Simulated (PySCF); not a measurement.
C2H3BF2O, SMILES FB1OC[C@H]1F. Coordinates come from a B3LYP-D3(BJ)/def2-SVP optimisation. The structure was generated by enumeration; whether it is a known compound was not checked.

These are B3LYP-D3(BJ)/def2-SVP (PySCF) values and carry that method's errors.

Harmonic wavenumbers (cm⁻¹): 145, 189, 351, 450, 625, 642, 810, 888, 958, 1042, 1142, 1157, 1186, 1199, 1315, 1405, 1469, 1552, 3065, 3075, 3143. Rotational constants (GHz): 5.389, 3.320, 2.214; symmetry number 1.

Work out the zero-point energy and the ideal-gas rigid-rotor harmonic-oscillator thermochemistry at 298.15 K and 1 atm.

ZPE = ½ Σ hcν = ½ × 25808 cm⁻¹ = 36.89 kcal/mol. H − E(el) = 40.80 kcal/mol. Entropy in cal/(mol K): translation 39.46, rotation 26.50, vibration 8.52, total 74.48. G − E(el) = 18.60 kcal/mol. Cp = 19.77 cal/(mol K). Modes under 150 cm⁻¹ make the vibrational entropy uncertain.
